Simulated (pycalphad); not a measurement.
Source of the numbers: pycalphad with the COST 507 light-alloy database (1999); pressure 1 atm. The data set is of 1999 and partly superseded. Kinetics are ignored, which matters at the lower temperatures.

# Al-24.03Cr (wt.%): equilibrium cooling sequence

```csv
T (K),phases above,phases below
1305.5,liquid,AL9CR4_L + liquid
1298.1,AL9CR4_L + liquid,AL4CR + liquid
1214.6,AL4CR + liquid,AL11CR2 + liquid
1042.9,AL11CR2 + liquid,AL11CR2 + AL13CR2
```

Changes were sought between steps of 50 K, so a narrower field can be missed.

Database names, with the compositions (at.%) that they take in these runs: AL9CR4_L: Al 69 Cr 31; AL4CR: Al 80 Cr 20; AL11CR2: Al 85 Cr 15; AL13CR2: Al 87 Cr 13.
